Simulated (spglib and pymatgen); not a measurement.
## Li3VO4 structure problem

Space group Pnma (No. 62); a = 10.802 Å, b = 6.288 Å, c = 5.048 Å, α = 90.00°, β = 90.00°, γ = 90.00°

| atom | site | symmetry | x | y | z |
|---|---|---|---|---|---|
| Li | 8d | 1 | 0.1676 | 0.0040 | 0.6869 |
| Li | 4c | .m. | 0.0777 | 0.7500 | 0.3096 |
| V | 4c | .m. | 0.0855 | 0.2500 | 0.1824 |
| O | 4c | .m. | 0.4351 | 0.2500 | 0.2073 |
| O | 4c | .m. | 0.0869 | 0.2500 | 0.8403 |
| O | 8d | 1 | 0.1614 | 0.0263 | 0.2935 |

Question: Treat the ions as point charges Li +1, V +5, O -2: what are the Madelung potentials and the lattice sum per formula unit?

Answer: Ewald energy -262.10 eV per Li3VO4 (-25289 kJ/mol). Potentials: Li (8d) -16.50 V, Li (4c) -15.79 V, V (4c) -51.83 V, O (4c at 0.435, 0.250, 0.207) 27.12 V, O (4c at 0.087, 0.250, 0.840) 27.92 V, O (8d) 26.55 V (zero of potential: the cell average). This is the point-charge term alone, without repulsion, polarisation or covalency.

The structure is the DFT-relaxed one (GGA, GGA+U or r2SCAN) of Materials Project entry mp-581162. (spglib and pymatgen; tolerance 0.01 Å.)
